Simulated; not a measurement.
This concerns the energy of the reaction as written. Reaction: 1/4 cell B + 1/2 O2 (gas) → cell A. A negative value means that the right-hand side lies lower.

Cell A: a slab of TiN (rock salt, Fm-3m) cut along (100), 9 atoms, square cell of 3.00 Å (9.0 Å²), symmetry P4mm, 8.6 Å thick under 16 Å of vacuum, in-plane vectors held at the crystal's; planes from bottom to top: TiN × 3 | N | Ti | O, its two faces unlike (dipole correction applied); added, foreign or displaced atoms, above the top plane: O bound to 1 Ti at 1.60 Å; partly filled levels (a metallic host or states in the gap) with PBE; spin state with PBE: run without spin, k-point mesh 10×10×1.
```yaml
crystal:
  lattice:
    - [3.00310, 0.00000, 0.00000]
    - [0.00000, 3.00310, 0.00000]
    - [0.00000, 0.00000, 24.60008]
  atoms:
    - { symbol: Ti, position: [0.00000, 0.00000, 0.32531] }
    - { symbol: N, position: [0.50000, 0.50000, 0.31926] }
    - { symbol: N, position: [0.00000, 0.00000, 0.40740] }
    - { symbol: Ti, position: [0.50000, 0.50000, 0.40751] }
    - { symbol: Ti, position: [0.00000, 0.00000, 0.50384] }
    - { symbol: N, position: [0.50000, 0.50000, 0.49408] }
    - { symbol: N, position: [0.00000, 0.00000, 0.58072] }
    - { symbol: Ti, position: [0.50000, 0.50000, 0.60458] }
    - { symbol: O, position: [0.50000, 0.50000, 0.66957] }
```

Cell B: a slab of TiN (rock salt, Fm-3m) cut along (100), 32 atoms, square cell of 6.01 Å (36.1 Å²), symmetry P4/nmm, 6.4 Å thick under 16 Å of vacuum, in-plane vectors held at the crystal's; planes from bottom to top: Ti4N4 × 4; all atoms within 0.5 Å of the crystal's sites, so no reconstruction; partly filled levels (a metallic host or states in the gap) with PBE; spin state with PBE: run without spin, k-point mesh 4×4×1.
```yaml
crystal:
  lattice:
    - [6.00621, 0.00000, 0.00000]
    - [0.00000, 6.00621, 0.00000]
    - [0.00000, 0.00000, 22.37055]
  atoms:
    - { symbol: Ti, position: [0.00000, 0.00000, 0.36377] }
    - { symbol: N, position: [0.25000, 0.25000, 0.35603] }
    - { symbol: N, position: [0.00000, 0.00000, 0.45106] }
    - { symbol: Ti, position: [0.25000, 0.25000, 0.45524] }
    - { symbol: Ti, position: [0.00000, 0.00000, 0.54476] }
    - { symbol: N, position: [0.25000, 0.25000, 0.54894] }
    - { symbol: N, position: [0.00000, 0.00000, 0.64397] }
    - { symbol: Ti, position: [0.25000, 0.25000, 0.63623] }
    - { symbol: Ti, position: [0.00000, 0.50000, 0.36377] }
    - { symbol: N, position: [0.25000, 0.75000, 0.35603] }
    - { symbol: N, position: [0.00000, 0.50000, 0.45106] }
    - { symbol: Ti, position: [0.25000, 0.75000, 0.45524] }
    - { symbol: Ti, position: [0.00000, 0.50000, 0.54476] }
    - { symbol: N, position: [0.25000, 0.75000, 0.54894] }
    - { symbol: N, position: [0.00000, 0.50000, 0.64397] }
    - { symbol: Ti, position: [0.25000, 0.75000, 0.63623] }
    - { symbol: Ti, position: [0.50000, 0.00000, 0.36377] }
    - { symbol: N, position: [0.75000, 0.25000, 0.35603] }
    - { symbol: N, position: [0.50000, 0.00000, 0.45106] }
    - { symbol: Ti, position: [0.75000, 0.25000, 0.45524] }
    - { symbol: Ti, position: [0.50000, 0.00000, 0.54476] }
    - { symbol: N, position: [0.75000, 0.25000, 0.54894] }
    - { symbol: N, position: [0.50000, 0.00000, 0.64397] }
    - { symbol: Ti, position: [0.75000, 0.25000, 0.63623] }
    - { symbol: Ti, position: [0.50000, 0.50000, 0.36377] }
    - { symbol: N, position: [0.75000, 0.75000, 0.35603] }
    - { symbol: N, position: [0.50000, 0.50000, 0.45106] }
    - { symbol: Ti, position: [0.75000, 0.75000, 0.45524] }
    - { symbol: Ti, position: [0.50000, 0.50000, 0.54476] }
    - { symbol: N, position: [0.75000, 0.75000, 0.54894] }
    - { symbol: N, position: [0.50000, 0.50000, 0.64397] }
    - { symbol: Ti, position: [0.75000, 0.75000, 0.63623] }
```

Reference: an isolated O2 molecule (triplet) in a box of 11 × 11 × 13 Å.

All numbers come from an electronic-structure code, plane waves with PAW, the program's default PAW set, cutoff 420 eV, 500 eV for r2SCAN. The structures are at rest with PBE, within the held lattices; other levels are single points on them. Neutral cells; Fermi-Dirac smearing of at most 0.05 eV in the solids, energies taken to zero width. The lattices are those relaxed with PBE, so at other levels the solids can be strained, which adds to the spread. Larger cells are relaxed from a start prepared with the learned potential CHGNet, on a coarser mesh till forces fall under 0.03 eV/Å, which some starts already meet. A dispersion term (D3(BJ), or D4 for r2SCAN) was computed beside these levels and is taken off wherever the name lacks it. Nuclei at rest; no vibrational terms. No structure search was made; lower ones may exist. No correction for cell size. The cells' k-point meshes differ in density, so the last digit is unsettled. Cell A has symmetry P4mm and got no random move, so less symmetric positions, which may lie lower, weren't tried.

Q: Estimate the value that PBE returns for this input.

A: -1.78 eV, for 1/4 cell B + 1/2 O2 (gas) → cell A.

Q: How does the value move with the functional?

A: 
```json
[
 {"Method": "r2SCAN", "value (eV)": "-2.06", "less PBE": "-0.28"}
]
```

The levels span 0.28 eV, from r2SCAN (-2.06) to PBE (-1.78).
